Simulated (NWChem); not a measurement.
System: C₃H₇FSi; SMILES C/C=C/[SiH2]F

```xyz
12

C      0.2946     2.9365     0.0699
C     -0.2467     1.5427     0.2003
C      0.3088     0.4292    -0.3074
Si    -0.4805    -1.2340    -0.1056
F      0.4113    -2.1971     0.8468
H      1.2271     2.9581    -0.5030
H      0.4851     3.3734     1.0595
H     -0.4328     3.5935    -0.4258
H     -1.1788     1.4579     0.7639
H      1.2424     0.5313    -0.8655
H     -0.6192    -1.9363    -1.4094
H     -1.8131    -1.0495     0.5289
```
Atoms are numbered in this order, from 1.

Program: NWChem. Pople sets run with spherical d functions. STO-3G and 3-21G are far too small for this property and stand as cheap habits. Structure relaxed at the B3LYP/6-31G* (spherical d) level. Field at 589 nm.

Question: Among these, which level gives the lowest value of “anisotropy (bohr³)”?
A) B3LYP/def2-SVP
B) B3LYP/STO-3G
C) B3LYP/6-31G*

Answer: B, B3LYP/STO-3G. Values: B3LYP/STO-3G 24.3; B3LYP/6-31G* 36.1; B3LYP/def2-SVP 36.3
